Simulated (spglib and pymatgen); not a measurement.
In$_{3}$Pd$_{5}$ in Pbam

Space group Pbam (No. 55); a = 5.6831 Å, b = 11.2146 Å, c = 4.2229 Å, α = 90.00°, β = 90.00°, γ = 90.00°

```csv
atom,site,symmetry,x,y,z
In,4h,..m,0.1806,0.3570,0.5000
In,2a,..2/m,0.0000,0.0000,0.0000
Pd,4h,..m,0.2023,0.1094,0.5000
Pd,4g,..m,0.4360,0.2561,0.0000
Pd,2c,..2/m,0.0000,0.5000,0.0000
```

Question: Describe the stacking of atomic layers parallel to (001) and the surface mesh of an ideal cut.

Answer: Surface mesh 5.683 Å × 11.215 Å, angle 90.0°, area 63.73 Å². The stacking repeats (up to a lateral shift) every 4.223 Å. Layers (atoms within 0.1 Å grouped), per mesh:

```tsv
layer	height (Å)	atoms	gap to next (Å)
1	0.00	In2 Pd6	2.11
2	2.11	In4 Pd4	2.11
```

The structure is the DFT-relaxed one (GGA, GGA+U or r2SCAN) of Materials Project entry mp-22146. Worked out with spglib and pymatgen to 0.01 Å.
